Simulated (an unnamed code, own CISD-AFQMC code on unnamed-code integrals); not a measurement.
H3NSi, SMILES `N[SiH]` (excited triplet) (charge 0, multiplicity 3). This triplet is an excited state, 1.81 eV above the relaxed singlet at the level composite: frozen-core CCSD(T) with HF/cc-pVQZ and the correlation energy extrapolated as X^-3 from cc-pVTZ and cc-pVQZ, plus CCSDT(Q) minus CCSD(T) in cc-pVDZ // PBE0-D3(BJ)/def2-TZVP (unnamed code).

Z-matrix (Å, degrees):
```
N
H 1 1.0079
H 1 1.0079 2 111.57
Si 1 1.7185 2 121.31 3 -153.42
H 4 1.4995 1 116.30 2 -104.57
```
Charge 0, spin multiplicity 3.

Frozen-core correlation energies in cc-pVDZ at a geometry from PBE0-D3(BJ)/def2-TZVP, on an HF energy of -345.06866 Ha (<S^2> = 2.01). Wave-function levels are from the unnamed code, the walk from an own CISD-AFQMC code on the unnamed code integrals (time step 0.005/Ha, trial state from CCSD amplitudes, largest double 0.03).

```tsv
level	correlation energy (mHa)
MP2	-240.7
CCSD	-267.2
CCSD(T)	-274.1
CCSDT(Q)	-275.5
```

**Question.** What correlation energy does phaseless AFQMC give, and where does it lie among these levels?

**Answer.** -274.9 ± 0.3 mHa (one standard error). AFQMC minus each level: MP2 -34.2 mHa, CCSD -7.8 mHa, CCSD(T) -0.8 mHa, CCSDT(Q) +0.6 mHa.
